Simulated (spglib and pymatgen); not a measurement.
La3AlN in Pm-3m

Space group Pm-3m (No. 221); a = b = c = 5.098 Å, α = β = γ = 90.00°

```csv
atom,site,symmetry,x,y,z
La,3c,4/mm.m,0.0000,0.5000,0.5000
Al,1a,m-3m,0.0000,0.0000,0.0000
N,1b,m-3m,0.5000,0.5000,0.5000
```

**Question.** List all atoms of the conventional cell.

**Answer.** 5 atoms, in fractional coordinates:

| atom | x | y | z |
|---|---|---|---|
| La | 0.0000 | 0.5000 | 0.5000 |
| La | 0.5000 | 0.0000 | 0.5000 |
| La | 0.5000 | 0.5000 | 0.0000 |
| Al | 0.0000 | 0.0000 | 0.0000 |
| N | 0.5000 | 0.5000 | 0.5000 |

Structure: Materials Project mp-4505, relaxed with DFT. Analysis: spglib and pymatgen, 0.01 Å.
